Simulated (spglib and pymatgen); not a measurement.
## PrNdCo10: a form to analyse

Input:

```
PrNdCo10
1.0
    3.98260     0.00000     0.00000
    0.00000     5.02320     0.00000
    0.00000     0.00000     8.71486
Pr Nd Co
1 1 10
Direct
  0.00000   0.00000   0.50000
  0.00000   0.50000   0.00000
  0.00000   0.50000   0.33283
  0.00000   0.50000   0.66717
  0.00000   0.00000   0.83366
  0.00000   0.00000   0.16634
  0.50000   0.50000   0.50000
  0.50000   0.00000   0.00000
  0.50000   0.74956   0.24956
  0.50000   0.25044   0.75044
  0.50000   0.25044   0.24956
  0.50000   0.74956   0.75044
```

Question: Determine the space group and list the independent atoms.

Answer: Orthorhombic, point group mmm, Pearson symbol oP12; the primitive cell holds 12 atoms. Sites, in one of the equivalent choices of origin:

Space group Pmmm (No. 47); a = 3.983 Å, b = 5.023 Å, c = 8.715 Å, α = 90.00°, β = 90.00°, γ = 90.00°

```csv
atom,site,symmetry,x,y,z
Pr,1c,mmm,0.0000,0.0000,0.5000
Nd,1e,mmm,0.0000,0.5000,0.0000
Co,2r,mm2,0.0000,0.5000,0.3328
Co,2q,mm2,0.0000,0.0000,0.1663
Co,1h,mmm,0.5000,0.5000,0.5000
Co,1b,mmm,0.5000,0.0000,0.0000
Co,4v,m..,0.5000,0.2504,0.2496
```

Structure: Materials Project mp-1219752, relaxed with DFT. Worked out with spglib and pymatgen to 0.01 Å.
